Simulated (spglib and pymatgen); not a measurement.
Film: Li2ZnSi, P-3m1 (No. 164), a = b = 4.2333 Å, c = 16.2778 Å, α = β = 90.00°, γ = 120.00°.

Substrate: Si, Fd-3m, origin choice 1 (No. 227), a = b = c = 5.4437 Å, α = β = γ = 90.00°; face (110).

### Question
How well do low-index faces of Li2ZnSi match Si (110)? Give a small common cell within about 3 % in length and 1 % in angle.

### Answer
This is not unique; one that fits is lattice matching after Zur and McGill, cells up to 250 Å², about 3 % in length and 1 % in angle, strain as put on the film; geometry alone, chemistry at the interface ignored.

```csv
film face,film meshes,substrate meshes,area (Å²),side 1 (Å),side 2 (Å),angle (°),strain 1 (%),strain 2 (%)
(001),14,10,209.5,10.89,19.25,90.0,-2.8,-0.8
(100),none,–,–,–,–,–,–,–
(110),none,–,–,–,–,–,–,–
(012),3,11,230.5,12.77,18.05,90.0,+0.5,+1.1
```

Si: Coordinates from mp-149 of the Materials Project (computed, not measured).

Structure: Materials Project mp-571566, relaxed with DFT. By spglib and pymatgen, symprec 0.01 Å.
